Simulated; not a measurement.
**Short convergence ladders for NaH (Fm-3m, 2 atoms in the cell)**

```xyz
2
Lattice="0.0000 2.4278 2.4278 2.4278 0.0000 2.4278 2.4278 2.4278 0.0000" Properties=species:S:1:pos:R:3 pbc="T T T"
Na     0.0000     0.0000     0.0000
H      2.4278     2.4278     2.4278
```

Base method: PBE (plane waves, PAW).

Base settings: basis.ecutwfc = 420 eV; kpoints.mp_grid.grid = 9 9 9; hamiltonian.xc = pbe; hamiltonian.pseudopotentials = {kind: paw} (the program's default PAW files); scf.occupations.method = fermi_dirac; scf.occupations.width = 0.01 eV.

The count of work is k-points × plane waves × bands × iterations; it is no time. 

**The cutoff for other potential files**

Level: DFT, PBE, plane waves, harder PAW files (source: dft).

In this ladder: hamiltonian.pseudopotentials = {kind: paw, source: dft}.

The second cell is the first with its lattice scaled by 0.98.

The mesh stays at the base's, so the ladder's end is converged at best in this setting alone.

The first pressure column holds the program's estimate of the finite-basis (Pulay) stress, which hides part of the cutoff error; the other is without it.

Only quantities that move along the ladder and can be compared are tabulated.

```tsv
basis.ecutwfc	free energy less the last step's (meV/atom)	energy of the compressed cell less the first (meV/atom)	pressure (GPa)	pressure without the Pulay estimate (GPa)	gap on the mesh (eV)	count of work / last
360 eV	951.45	1.10	-0.42	-51.51	4.025	0.11
440 eV	177.82	2.23	-0.21	-13.07	4.042	0.15
560 eV	9.55	2.03	-0.30	-1.38	4.040	0.21
680 eV	0.57	2.11	-0.31	-0.34	4.040	0.28
800 eV	0.26	2.11	-0.31	-0.32	4.040	0.35
960 eV	0.19	2.11	-0.31	-0.31	4.040	0.47
1200 eV	0.09	2.11	-0.31	-0.32	4.040	0.66
1600 eV	0.00	2.10	-0.31	-0.31	4.040	1.0
```

Coarsest basis.ecutwfc that holds the gap on the mesh within 0.01 eV of the last step, with all finer ones: 440 eV, at 0.15 of the last step's count of work; the step before is off by 0.015 eV.

Coarsest basis.ecutwfc that holds the pressure within 0.05 GPa of the last step, with all finer ones: 560 eV, at 0.21 of the last step's count of work; the step before is off by 0.10 GPa.

Coarsest basis.ecutwfc that holds the energy of the compressed cell less the first within 0.2 meV/atom of the last step, with all finer ones: 440 eV, at 0.15 of the last step's count of work; the step before is off by 1.0 meV/atom.

The energy difference between the two cells stays within 1 meV/atom of the last step's from 440 eV on, the total only from 680 eV on: much of the error is common to both cells and cancels.

At the lowest cutoff the pressure without the Pulay estimate lies 51.2 GPa under the last step's, the usual sign of Pulay stress in an incomplete plane-wave basis.

**The cutoff for other potential files**

Level: DFT, PBE, plane waves, norm-conserving files (source: dft).

In this ladder: hamiltonian.pseudopotentials = {kind: nc, source: dft}.

The second cell is the first with its lattice scaled by 0.98.

The mesh stays at the base's, so the ladder's end is converged at best in this setting alone.

The first pressure column holds the program's estimate of the finite-basis (Pulay) stress, which hides part of the cutoff error; the other is without it.

Only quantities that move along the ladder and can be compared are tabulated.

| basis.ecutwfc | free energy less the last step's (meV/atom) | energy of the compressed cell less the first (meV/atom) | pressure (GPa) | pressure without the Pulay estimate (GPa) | gap on the mesh (eV) | count of work / last |
|---|---|---|---|---|---|---|
| 540 eV | 5574.37 | -7.22 | -0.71 | -221.88 | 3.885 | 0.13 |
| 660 eV | 1524.16 | 8.03 | -0.47 | -88.93 | 3.979 | 0.14 |
| 840 eV | 129.92 | 2.71 | -0.38 | -13.42 | 4.034 | 0.21 |
| 1020 eV | 3.93 | 2.13 | -0.31 | -0.97 | 4.040 | 0.27 |
| 1195 eV | 0.68 | 2.09 | -0.31 | -0.32 | 4.040 | 0.36 |
| 1435 eV | 0.39 | 2.09 | -0.31 | -0.32 | 4.040 | 0.46 |
| 1795 eV | 0.18 | 2.09 | -0.31 | -0.32 | 4.040 | 0.65 |
| 2395 eV | 0.00 | 2.09 | -0.31 | -0.32 | 4.040 | 1.0 |

Coarsest basis.ecutwfc that holds the energy of the compressed cell less the first within 2 meV/atom of the last step, with all finer ones: 840 eV, at 0.21 of the last step's count of work; the step before is off by 5.9 meV/atom.

Coarsest basis.ecutwfc that holds the free energy within 5 meV/atom of the last step, with all finer ones: 1020 eV, at 0.27 of the last step's count of work; the step before is off by 130 meV/atom.

Coarsest basis.ecutwfc that holds the pressure within 0.05 GPa of the last step, with all finer ones: 1020 eV, at 0.27 of the last step's count of work; the step before is off by 0.07 GPa.

The energy difference between the two cells stays within 1 meV/atom of the last step's from 840 eV on, the total only from 1195 eV on: much of the error is common to both cells and cancels.

At the lowest cutoff the pressure without the Pulay estimate lies 222 GPa under the last step's, the usual sign of Pulay stress in an incomplete plane-wave basis.

**The density cutoff**

The second cell is the first with its lattice scaled by 0.98.

The mesh stays at the base's, so the ladder's end is converged at best in this setting alone.

Only quantities that move along the ladder and can be compared are tabulated.

```csv
basis.ecutrho_ratio,energy of the compressed cell less the first (meV/atom)
2,1.64
3,2.01
4,2.00
5,2.00
6,2.00
8,2.00
10,2.00
12,2.00
16,2.00
```

Coarsest basis.ecutrho_ratio that holds the energy of the compressed cell less the first within 0.2 meV/atom of the last step, with all finer ones: 3; the step before is off by 0.36 meV/atom.

On the base run: the starting cell has typed, rounded lattice constants, without a prior relaxation at this level. Its lattice was rescaled by up to half a per cent.

Keys are those of the program.
